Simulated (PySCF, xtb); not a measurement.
C3H6O2Si, SMILES [SiH2]1O[C@@H](C1=O)C.

Harmonic wavenumbers (cm⁻¹) from GFN2-xTB in xtb at its own minimum, in rising order: 92, 173, 183, 307, 377, 388, 513, 540, 611, 626, 668, 773, 833, 885, 932, 1008, 1081, 1112, 1201, 1264, 1387, 1467, 1485, 1828, 2325, 2345, 2920, 3035, 3038, 3045.

Task: What does PBE-D3(BJ)/def2-SVP run with PySCF give at its own minimum? (An estimate is asked for; the answer gives what the named calculation found.)

Result: 79, 194, 209, 298, 351, 377, 512, 587, 622, 660, 733, 791, 853, 899, 940, 982, 1062, 1094, 1208, 1282, 1325, 1400, 1415, 1833, 2144, 2157, 2930, 2977, 3074, 3082. Paired by order, the mean absolute difference is 37 cm⁻¹ and the zero-point energies are 52.1 and 51.6 kcal/mol.
